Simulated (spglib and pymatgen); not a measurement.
**MgZnS₂ in P-4m2**

Space group P-4m2 (No. 115); a = 3.8997 Å, b = 3.8997 Å, c = 5.5341 Å, α = 90.00°, β = 90.00°, γ = 90.00°

| atom | site | symmetry | x | y | z |
|---|---|---|---|---|---|
| Mg | 1c | -4m2 | 0.5000 | 0.5000 | 0.5000 |
| Zn | 1a | -4m2 | 0.0000 | 0.0000 | 0.0000 |
| S | 2g | 2mm. | 0.0000 | 0.5000 | 0.2376 |

Question: List all atoms of the conventional cell.

Answer: 4 atoms, in fractional coordinates:

```
atom       x       y       z
----  ------  ------  ------
Mg    0.5000  0.5000  0.5000
Zn    0.0000  0.0000  0.0000
S     0.0000  0.5000  0.2376
S     0.5000  0.0000  0.7624
```

Structure: Materials Project mp-1221929, relaxed with DFT. By spglib and pymatgen, symprec 0.01 Å.
